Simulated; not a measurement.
MgSe in P-6m2

Space group P-6m2 (No. 187); a = 3.7609 Å, b = 3.7609 Å, c = 3.4577 Å, α = 90.00°, β = 90.00°, γ = 120.00°

```tsv
atom	site	symmetry	x	y	z
Mg	1a	-6m2	0.0000	0.0000	0.0000
Se	1f	-6m2	0.6667	0.3333	0.5000
```

All Mg atoms are moved by 0.15 Å along [010], the rest is kept.

**Question.** Give the symmetry of the changed crystal and its independent sites.

**Answer.** Monoclinic, point group m (order 2, from 12), Pearson symbol mP2. Sites in one of the equivalent settings:

Space group Pm (No. 6); a = c = 3.761 Å, b = 3.458 Å, α = γ = 90.00°, β = 120.00°

```tsv
atom	site	symmetry	x	y	z
Mg	1a	m	0.0000	0.0000	0.0399
Se	1b	m	0.6667	0.5000	0.3333
```

Cell and atoms are relaxed ones (PBEsol, not spin-polarised, no dispersion term). The cell is a decorated prototype, which may or may not be a known phase. Worked out with spglib and pymatgen to 0.01 Å.
